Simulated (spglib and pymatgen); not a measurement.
Space group Pm-3m (No. 221); a = b = c = 4.838 Å, α = β = γ = 90.00°

```
atom  site  symmetry       x       y       z
----  ----  --------  ------  ------  ------
Ho      3c    4/mm.m  0.0000  0.5000  0.5000
Al      1a      m-3m  0.0000  0.0000  0.0000
C       1b      m-3m  0.5000  0.5000  0.5000
```

Problem. Describe the stacking of atomic layers parallel to (211) and the surface mesh of an ideal cut.

Solution. Surface mesh 6.842 Å × 8.380 Å, angle 90.0°, area 57.34 Å². The stacking repeats (up to a lateral shift) every 1.975 Å. Layers (atoms within 0.1 Å grouped), per mesh:

```json
[
 {"layer": "1", "height (Å)": "0.00", "atoms": "C Ho Al", "gap to next (Å)": "0.99"},
 {"layer": "2", "height (Å)": "0.99", "atoms": "Ho2", "gap to next (Å)": "0.99"}
]
```

Coordinates from mp-29677 of the Materials Project (computed, not measured). (spglib and pymatgen; tolerance 0.01 Å.)
